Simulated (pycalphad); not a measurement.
All values are pycalphad results on the COST 507 light-alloy database (1999) (1 atm), not direct measurements. The data set is of 1999 and partly superseded. Amounts are mole fractions of atoms. Diffusion is slow at the low end, where real alloys seldom reach equilibrium.

**Question.** Give the equilibrium state of Ti-4.18Ta (at.%) at 930 K.

**Answer.** 
```
T = 930.00 K, P = 101325 Pa, N = 1 mol of atoms
G = -41089 J/mol, H = 19188 J/mol, S = 64.81 J/(mol K)  (SER reference)
chemical potentials (J/mol): Ti -40545, Ta -53563
phase             fraction      x(Ti)      x(Ta)
HCP_A3              0.9667     0.9657     0.0343
BCC_A2              0.0333     0.7416     0.2584
```

BCC_A2 is bcc; HCP_A3 is hcp.
